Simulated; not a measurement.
DFT, PBE, plane waves, the program's default PAW files: BaTiO3, atoms displaced (from the phase in space group 99, mp-5986) (O3TiBa), 5 atoms, spin-polarised from a ferromagnetic start (1 μB on Ti), ending non-magnetic. Basis and mesh were picked for this test and aren't claimed converged.

* **cell**: 3.99, 3.99, 4.10 Å; 90, 90, 90°
* **distance to the nearest atom**: 1.81 to 2.72 Å
* **task**: single point
* **k mesh**: 6×6×6
* **hamiltonian.xc**: pbe
* **kind of files**: paw
* **scf.occupations.method**: fermi_dirac
* **scf.occupations.width**: 0.05 eV
* **output.forces**: true
* **magnetization.spin_polarized**: true
* **binding of workers (--pin)**: off
* **k-point pools (--kpoint-pools)**: 1
* **memory maximum (--max-ram)**: 8GiB
* **accuracy**: medium (default)
* **basis.precision**: auto (default)
* **basis.xc_grid**: 2 (default)
* **scf.eigensolver.kind**: auto (default)
* **scf.convergence.dr2_threshold**: 1e-07 (default)
* **scf.lower_state_search**: light (default)
* **k-points after symmetry (for each spin)**: 112
* **bands at the start**: 26
* **electrons**: 40
* **plane waves at Γ**: 1293
* **cutoff (eV)**: 420
* **FFT grid**: 27×27×30
* **symmetry operations**: 1

Settings of this run: scf.mixing.algorithm = anderson, scf.mixing.preconditioner = auto, scf.mixing.ndim = 1, scf.algorithm = auto; 4 threads.

```
iteration  dr2 (eV)     Hψ
---------  --------  -----
1            1.83e0  31658
2           9.17e-1   8546
3           4.71e-1   6782
4           2.54e-1   6995
5           1.43e-1   6208
6           8.31e-2   6226
7           4.94e-2   6761
8           2.98e-2   6663
9           1.82e-2   5846
10          1.12e-2   5847
11          6.93e-3   5880
12          4.31e-3   5896
13          2.70e-3   5851
14          1.69e-3   5856
…                 …      …
22          4.33e-5   9068
23          2.77e-5   5824
24          1.78e-5   5827
25          1.14e-5   5826
26          7.32e-6   5829
27          4.72e-6   5876
28          3.04e-6   5873
29          1.97e-6   5850
…                 …      …
36          9.71e-8  15300
37          6.37e-8  14592
38          4.19e-8  13828
39          2.76e-8  13066
40          1.82e-8  12600
41          1.20e-8  12567
42          7.90e-9  12548
43          5.23e-9  12547
```

It converged after 43 SCF iterations (all cycles of the run, searches included).

**Question.** The cycle is slow. Which setting should be changed?

**Answer.** Several could match; the one computed here: scf.mixing.ndim = not set (13 SCF iterations (all cycles of the run, searches included)) or scf.mixing.ndim = 16 (14 SCF iterations (all cycles of the run, searches included)), all else kept. The other changes of this size gave: scf.mixing.ndim = 4 (18). The first change moves the result by: energy under 0.001 meV/atom, forces (largest component) 0.055 meV/Å, magnetization under 0.001 μB/atom, absolute magnetization under 0.001 μB/atom. Counts are of single runs.

Keys are those of the program.
